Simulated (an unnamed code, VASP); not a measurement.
# AgB: VASP beside the unnamed code, part 2 of 2

Aim: how closely do two programs agree when they are given the same cell, functional and k mesh? The cell is invented: other elements were put on sites of a known structure type. It may not be a known or stable phase. The cell comes out of the VASP series on this material, whose earlier steps may have relaxed, scaled or displaced it; both programs get it as it stands.

VASP 6.6.1 and the unnamed code.

So far. Step 3 (VASP: single point, PBE): The run ends at a pressure of 0.00 GPa. Step 5 (unnamed code: single point, r2SCAN with D4): The run ends at a pressure of 2.43 GPa.

## (8) the unnamed code: single point, r2SCAN with D4

Level of this step: the unnamed code beside VASP: Kohn-Sham DFT, plane waves, r2SCAN with D4 (unnamed code).

With cell and atoms fixed, the geometry can't cause a difference; cores, projectors, grids and the points listed under the comparison can. The cell compared in this pair holds 25.78 Å³, against 23.35 Å³ for the pair before.

The cell is a member of a volume series, scaled by 1.06 from a relaxed one, so a pressure remains.

The input, input.yaml:

```yaml
crystal:
  lattice:
    - [2.9542201152, 0.0, 0.0]
    - [0.0, 2.9542201152, 0.0]
    - [0.0, 0.0, 2.9542201152]
  atoms:
    - { symbol: Ag, position: [0.0, 0.0, 0.0], spin: 0.5 }
    - { symbol: B, position: [0.5, 0.5, 0.5] }
hamiltonian:
  xc: r2scan
  pseudopotentials: { kind: paw }
  dispersion: d4
magnetization:
  spin_polarized: true
kpoints:
  mp_grid: { grid: [8, 8, 8] }
scf:
  occupations: { method: gaussian, width: 0.05 }
  n_extra_bands: 4
output:
  forces: true
  stress: true
  eigenvalues: true
```

Run with:

```sh
$ dft run input.yaml --threads 2 --pin off --max-ram 4608MiB --backend cpu --events-out ev --progress --plain --runs-dir out
```

Numbers of over 12 decimals in the logs are rounded to 6 here.

What it wrote:

```text
[...]
Crystal: 2 atoms, lattice volume = 25.783 Å³
Basis set: ecut = 500 eV, 691 PW (Γ), exchange–correlation on 96×96×96 points (64 copies of the dense FFT grid, shifted against one another)
Bands: 15, of which v1, the nominal top of the filled ones, is band 11 counted from 1 (10 counted from 0)
Symmetry: 48 space group operations
[...]
k-point 0 ↑: bands = [... 7 lower, 9.9944, 9.9944, 9.9944, 16.6546, 16.6546, 16.6546, 22.8241, 27.0381]
  k-point 1 ↑: bands = [... 7 lower, 9.8111, 9.8111, 10.0073, 15.5586, 17.0309, 17.0309, 23.3163, 26.8838]
  k-point 2 ↑: bands = [... 7 lower, 9.4181, 9.4181, 10.0385, 13.5983, 17.9645, 17.9645, 23.9617, 26.4950]
  k-point 34 ↓: bands = [... 7 lower, 10.7235, 10.7235, 11.8368, 17.2692, 17.2692, 17.2692, 19.4425, 19.4425]
[key lines of the parts left out:]
SCF converged after 16 iterations
Magnetization: 0.1876 μB (11.0938 up, 10.9062 down)
Free energy (F): -7757.849366 eV
Fermi energy:    14.593335 eV
P = ⅓ Tr σ = -8.2107 GPa (-82.107 kbar)
```

Wall time 7.4 s (2 threads of Arm Neoverse N1, shared host); peak memory 0.34 GiB; 14 s of CPU time.

The run ends at a pressure of -8.21 GPa.

## (9) VASP: single point, r2SCAN with D4

The same cell, functional, mesh and smearing now go to VASP, with its own data sets and cutoff.

The input, INCAR:

```
SYSTEM = AgB
PREC = Accurate
ENCUT = 420
EDIFF = 1E-06
NELM = 100
ISMEAR = 0
SIGMA = 0.05
LREAL = .FALSE.
ALGO = Normal
METAGGA = R2SCAN
IVDW = 13
VDW_S6 = 1
VDW_S8 = 0.6018749
VDW_A1 = 0.51559235
VDW_A2 = 5.77342911
LASPH = .TRUE.
ISPIN = 2
MAGMOM = 0.5 0
LMAXMIX = 4
LORBIT = 11
LWAVE = .FALSE.
LCHARG = .FALSE.
ISIF = 2
```

The input, POSCAR:

```
AgB
1.0
    2.9542201152      0.0000000000      0.0000000000
    0.0000000000      2.9542201152      0.0000000000
    0.0000000000      0.0000000000      2.9542201152
Ag B
1 1
Direct
    0.0000000000      0.0000000000      0.0000000000
    0.5000000000      0.5000000000      0.5000000000
```

The input, KPOINTS:

```
Automatic mesh
0
Gamma
8 8 8
0 0 0
```

Potentials, in the order of the species: Ag and B (PBE family, release 64).

Run with:

```sh
$ mpirun -np 1 vasp_std
```

What it wrote:

```text
[banner, memory and clock lines left out]
running    1 mpi-ranks, on    1 nodes
[...]
[... a notice as in an earlier step ...]

 LDA part: xc-table for (None), standard interpolation
 POSCAR, INCAR and KPOINTS ok, starting setup
[...]
entering main loop
       N       E                     dE             d eps       ncg     rms          rms(c)
DAV:   1     0.294004581478E+02    0.29400E+02   -0.60112E+03  1572   0.977E+02
DAV:   2    -0.292664792031E+02   -0.58667E+02   -0.55248E+02  1660   0.210E+02
DAV:   3    -0.303439001202E+02   -0.10774E+01   -0.10701E+01  1773   0.300E+01
DAV:   4    -0.303483337828E+02   -0.44337E-02   -0.44327E-02  1693   0.203E+00
[...]
DAV:  13    -0.257372063786E+02    0.31350E-05   -0.64977E-05  1723   0.843E-02    0.723E-03
DAV:  14    -0.257372100213E+02   -0.36427E-05   -0.59118E-06  1687   0.251E-02    0.472E-03
DAV:  15    -0.257372104678E+02   -0.44644E-06   -0.52352E-07   884   0.808E-03
   1 F= -.26055104E+02 E0= -.26054196E+02  d E =-.181576E-02  mag=     0.1836
```

Parts of OUTCAR (step 9):

```text
  Edisp (eV):   -0.31789

  Total      -1.33552    -1.33552    -1.33552     0.00000     0.00000    -0.00000
  in kB     -82.99103   -82.99103   -82.99103     0.00000     0.00000    -0.00000
  external pressure =      -82.99 kB  Pullay stress =        0.00 kB

 POSITION                                       TOTAL-FORCE (eV/Angst)
 -----------------------------------------------------------------------------------
      0.00000      0.00000      0.00000         0.000000      0.000000      0.000000
      1.47711      1.47711      1.47711         0.000000      0.000000      0.000000
 -----------------------------------------------------------------------------------
    total drift:                               -0.000000      0.000000     -0.000000

  FREE ENERGIE OF THE ION-ELECTRON SYSTEM (eV)
  ---------------------------------------------------
  free  energy   TOTEN  =       -26.0551035747 eV

  energy  without entropy=      -26.0532878114  energy(sigma->0) =      -26.05419569

 magnetization (x)
# of ion       s       p       d       tot
------------------------------------------
    1       -0.000   0.006   0.034   0.040
    2        0.047   0.044   0.000   0.091
--------------------------------------------------
tot          0.047   0.050   0.034   0.132

[... 1 part as in an earlier step ...]

[... 2 further parts left out ...]
[key lines of the parts left out:]
E-fermi :   7.8036
```

The run ends at a pressure of -8.30 GPa.

## (10) Comparison

What differs besides the data sets and the points named for the pairs above, as far as they apply: site moments are counted in spheres of each program's own size. Total energies have different zeros and are not compared.

Both answers:

| quantity | unnamed code | VASP | difference |
| --- | --- | --- | --- |
| pressure (GPa) | -8.21 | -8.30 | +0.09 |
| total moment (μB) | 0.19 | 0.18 | 0.00 |
| moment on B2 (μB) | 0.12 | 0.09 | +0.03 |

The unnamed code's pressure holds a Pulay correction of 0.08 GPa; VASP's holds none.

## (11) Results

| Item | Value |
| --- | --- |
| difference in pressure (single point, PBE) | 0.23 GPa |
| difference in pressure (single point, r2SCAN with D4, volume scaled by 0.96) | -0.16 GPa |
| difference in moment on B2 (single point, r2SCAN with D4, volume scaled by 1.06) | 0.03 μB |

In words: The difference in pressure is 0.23 GPa (single point, PBE), within the 1 GPa picked in this series as the mark of a large difference. 1 further run on this material is not shown. Differences of this kind measure data sets and numerical settings, not the functional's error against experiment.

[Lines on the potential files, build, host, timing and source positions are cut from VASP's logs without a mark.]

[Logs are printed without paths, hosts, clocks, repeated set-up lines and the standing remarks that a program may print on its own settings, such as how far it seeks lower states.]

[Hosts, paths, dates, database ids (printed as entryN), source tags and the programs' standing remarks are cut or masked in the printed files.]
